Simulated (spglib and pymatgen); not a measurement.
Yb(MnAl$_{2}$)$_{4}$ in I4/mmm

```cif
data_Al16Mn8Yb2
_chemical_formula_sum 'Yb2 Mn8 Al16'
_space_group_name_H-M_alt 'I4/mmm'
_space_group_IT_number 139
_space_group_name_Hall '-I 4 2'
_cell_length_a 8.77994
_cell_length_b 8.77994
_cell_length_c 5.17335
_cell_angle_alpha 90.000
_cell_angle_beta 90.000
_cell_angle_gamma 90.000
loop_
_atom_site_label
_atom_site_type_symbol
_atom_site_symmetry_multiplicity
_atom_site_Wyckoff_symbol
_atom_site_fract_x
_atom_site_fract_y
_atom_site_fract_z
_atom_site_occupancy
Yb1 Yb 2 a 0.00000 0.00000 0.00000 1
Mn1 Mn 8 f 0.25000 0.25000 0.25000 1
Al1 Al 8 i 0.00000 0.33176 0.00000 1
Al2 Al 8 j 0.00000 0.22646 0.50000 1
```

**Question.** Decompose the zone-centre vibrations into irreducible representations and say which are IR or Raman active.

**Answer.** Point group 4/mmm, 13 atoms in the primitive cell, 39 modes. Γ = 2A1g + 2A2g + 2B1g + 2B2g + 2Eg + A1u + 5A2u + 2B1u + 3B2u + 8Eu. Acoustic: A2u + Eu. IR active: 4A2u + 7Eu. Raman active: 2A1g + 2B1g + 2B2g + 2Eg. Silent: 2A2g + A1u + 2B1u + 3B2u. (Labels as in phonopy's character tables, standard setting.)

Coordinates from mp-1104855 of the Materials Project (computed, not measured). Analysis: spglib and pymatgen, 0.01 Å.
